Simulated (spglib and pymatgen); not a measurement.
```cif
data_Cs8F24In4Li4
_chemical_formula_sum 'Cs8 Li4 In4 F24'
_space_group_name_H-M_alt 'Fm-3m'
_space_group_IT_number 225
_space_group_name_Hall '-F 4 2 3'
_cell_length_a 8.86105
_cell_length_b 8.86105
_cell_length_c 8.86105
_cell_angle_alpha 90.000
_cell_angle_beta 90.000
_cell_angle_gamma 90.000
loop_
_atom_site_label
_atom_site_type_symbol
_atom_site_symmetry_multiplicity
_atom_site_Wyckoff_symbol
_atom_site_fract_x
_atom_site_fract_y
_atom_site_fract_z
_atom_site_occupancy
Cs1 Cs 8 c 0.25000 0.25000 0.25000 1
Li1 Li 4 b 0.50000 0.50000 0.50000 1
In1 In 4 a 0.00000 0.00000 0.00000 1
F1 F 24 e 0.00000 0.00000 0.24106 1
```

Problem. How many optical modes are there at Γ, of which symmetry, and which show in IR and Raman spectra?

Solution. Point group m-3m, 10 atoms in the primitive cell, 30 modes. Γ = A1g + Eg + T1g + 2T2g + 5T1u + T2u. Acoustic: T1u. IR active: 4T1u. Raman active: A1g + Eg + 2T2g. Silent: T1g + T2u. (Labels as in phonopy's character tables, standard setting.)

Structure: Materials Project mp-1113016, relaxed with DFT. (spglib and pymatgen; tolerance 0.01 Å.)
